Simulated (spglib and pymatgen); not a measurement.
Consider the following.

```
Ge4Rh
1.0
    6.21588     0.00000     0.00000
   -3.10794     5.38311     0.00000
    0.00000     0.00000     7.82504
Ge Rh
12 3
Direct
  0.07039   0.00000   0.33333
  0.00000   0.07039   0.66667
  0.92961   0.92961   0.00000
  0.61322   0.00000   0.33333
  0.00000   0.61322   0.66667
  0.38678   0.38678   0.00000
  0.26062   0.77787   0.11499
  0.22213   0.48275   0.44832
  0.51725   0.73938   0.78166
  0.77787   0.26062   0.88501
  0.48275   0.22213   0.55168
  0.73938   0.51725   0.21834
  0.31772   0.00000   0.83333
  0.00000   0.31772   0.16667
  0.68228   0.68228   0.50000
```

Q: What is the symmetry of this crystal? Give space group, standard cell and sites.

A: Trigonal, point group 32, Pearson symbol hP15; the primitive cell holds 15 atoms. Sites, in one of the equivalent choices of origin:

Space group P3₁21 (No. 152); a = b = 6.216 Å, c = 7.825 Å, α = β = 90.00°, γ = 120.00°

```json
[
 {"atom": "Ge", "site": "3a", "symmetry": ".2.", "x": "0.9296", "y": "0.9296", "z": "0.0000"},
 {"atom": "Ge", "site": "3a", "symmetry": ".2.", "x": "0.3868", "y": "0.3868", "z": "0.0000"},
 {"atom": "Ge", "site": "6c", "symmetry": "1", "x": "0.2221", "y": "0.4828", "z": "0.4483"},
 {"atom": "Rh", "site": "3b", "symmetry": ".2.", "x": "0.6823", "y": "0.6823", "z": "0.5000"}
]
```

Structure: Materials Project mp-1104286, relaxed with DFT. (spglib and pymatgen; tolerance 0.01 Å.)
